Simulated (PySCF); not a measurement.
Gas-phase reaction: 4 SiO + 2 SiH2F + F2 = 2 SiF2(OH)2 + 4 Si

Method: PySCF energies (xtb for GFN2) plus ideal-gas RRHO corrections (1 bar). † marks an energy on the PBE0/def2-TZVP geometry and frequencies; other levels use their own. CCSD(T) freezes the core. Open shells (unrestricted): SiH2F (multiplicity 2), Si (multiplicity 3, electronic degeneracy 9); the rest are closed-shell singlets. GFN2 has no spin-polarisation term. Spin-orbit splitting is ignored; it lowers the true energy and changes the entropy of Si. No R ln 2 is added for the mirror-image form of SiF2(OH)2. SiH2F, SiF2(OH)2: computed as isolated molecules; such fragments, hydroxides, amides, oligomers or adducts are transient or little studied in the gas. CCSD(T) isn't extrapolated to the basis-set limit; its ΔH°(298 K) is -402.2 kJ in def2-SVP and -439.2 kJ in def2-TZVPP. The harmonic model lacks anharmonicity and excited electronic states, which grow with temperature; levels with a mode under 35 cm⁻¹ are left out. Internal rotation in SiF2(OH)2 is treated as a harmonic vibration of one conformer, which makes the entropy rough. Warning, large T1 diagnostic: SiO (CCSD(T)/def2-TZVPP†).

ΔH° and ΔS° at 298 K: BLYP/def2-TZVP† -188 kJ, -223 J/K; CCSD(T)/def2-TZVPP† -439 kJ, -223 J/K; GFN2-xTB 342 kJ, -210 J/K; M06-2X/def2-TZVP† -439 kJ, -223 J/K.

Problem. With the heat capacities included, give log10 K (1 bar) at 500, 800, 1000, 1200, 1600 K from BLYP/def2-TZVP†, CCSD(T)/def2-TZVPP†, GFN2-xTB, M06-2X/def2-TZVP†.

Solution. 
```json
[
 {"T (K)": "500", "BLYP/def2-TZVP†": "8.2", "CCSD(T)/def2-TZVPP†": "34.5", "GFN2-xTB": "-46.5", "M06-2X/def2-TZVP†": "34.5"},
 {"T (K)": "800", "BLYP/def2-TZVP†": "1.4", "CCSD(T)/def2-TZVPP†": "17.8", "GFN2-xTB": "-32.6", "M06-2X/def2-TZVP†": "17.8"},
 {"T (K)": "1000", "BLYP/def2-TZVP†": "-0.7", "CCSD(T)/def2-TZVPP†": "12.4", "GFN2-xTB": "-27.8", "M06-2X/def2-TZVP†": "12.4"},
 {"T (K)": "1200", "BLYP/def2-TZVP†": "-2.1", "CCSD(T)/def2-TZVPP†": "8.9", "GFN2-xTB": "-24.6", "M06-2X/def2-TZVP†": "8.9"},
 {"T (K)": "1600", "BLYP/def2-TZVP†": "-3.7", "CCSD(T)/def2-TZVPP†": "4.6", "GFN2-xTB": "-20.4", "M06-2X/def2-TZVP†": "4.6"}
]
```
